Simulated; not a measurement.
Job for the program: R-CCSD(T)/aug-cc-pVDZ on CH2F2 (SMILES FCF) with ghost functions.

Input for the program:
```yaml
crystal:
  periodic: [false, false, false]
  atoms:
    - {symbol: F, position_ang: [0.85535649, 1.23113018, 3.74891639]}
    - {symbol: C, position_ang: [0.10745724, 0.34164688, 4.46441288]}
    - {symbol: F, position_ang: [0.76510732, -0.85069887, 4.48626843]}
    - {symbol: H, position_ang: [-0.84797527, 0.20511976, 3.95704449]}
    - {symbol: H, position_ang: [0.01527281, 0.71054835, 5.48703960]}
basis:
  gaussian:
    orbitals: aug-cc-pVDZ
    ghost_atoms:
      - {symbol: As, position_ang: [-0.09300551, -0.07155094, 0.77528038]}
      - {symbol: H, position_ang: [-0.22253172, -0.62405456, -0.64037577]}
      - {symbol: H, position_ang: [1.27329331, -0.71181183, 0.97512050]}
      - {symbol: H, position_ang: [0.51556567, 1.23420772, 0.28112162]}
magnetization: {spin_polarized: false}
correlation: {method: ccsd_t, electrons: outside_noble_gas}
scf: {lower_state_search: off}
```

Output:

```
Functional definition: HF
[...]
these checks for a lower state are left out or cut short: stability, starts, cluster_reference, orbital_swaps, neighbouring_geometries, increment
integrals: 0.37 GiB planned
1273 factors; integrals over basis functions are off by at most 8.8e-4 eV
mean field: 0.33 GiB planned
mean field evaluation 1: about -6472.9373 eV, gradient 2.8e1 eV
mean field evaluation 2: about -6472.9382 eV, gradient 2.8e1 eV
mean field evaluation 4: about -6474.4306 eV, gradient 2.4e0 eV
mean field evaluation 8: about -6474.4496 eV, gradient 7.4e-5 eV
mean field -6474.44956214 eV, -237.9316328690 hartree, gradient 7.6e-7 eV, S^2 0.000000; 0 other end points of the search recorded, 0 dependent functions left out
3 core orbitals not correlated
reference -6474.44956214 eV, -237.9316328690 hartree; 10, 10 occupied and 137, 137 virtual orbitals, 1273 factors
second order -15.06568625 eV of doubles, -0.00000000 eV of singles
coupled cluster: 1.13 GiB planned
cycle   1  -15.08958182 eV  change   -2.4e-2 eV  update   8.9e-2
cycle   2  -15.43228115 eV  change   -3.4e-1 eV  update   2.4e-2
cycle   3  -15.51771004 eV  change   -8.5e-2 eV  update   1.2e-2
cycle   4  -15.51229735 eV  change    5.4e-3 eV  update   2.3e-3
cycle   5  -15.51071618 eV  change    1.6e-3 eV  update   1.1e-3
cycle   6  -15.51136491 eV  change   -6.5e-4 eV  update   3.4e-4
cycle   7  -15.51134054 eV  change    2.4e-5 eV  update   1.2e-4
cycle   8  -15.51125954 eV  change    8.1e-5 eV  update   3.7e-5
cycle   9  -15.51126255 eV  change   -3.0e-6 eV  update   1.1e-5
perturbative correction -0.39639299 eV, -0.0145671736 hartree
Total energy: -6490.35721767 eV, -238.5162284273 hartree
Checks for a lower state left out: stability, starts, cluster_reference, orbital_swaps, neighbouring_geometries, increment
```

Self-consistency was reached.

Cost: around 30 core-seconds (rough).
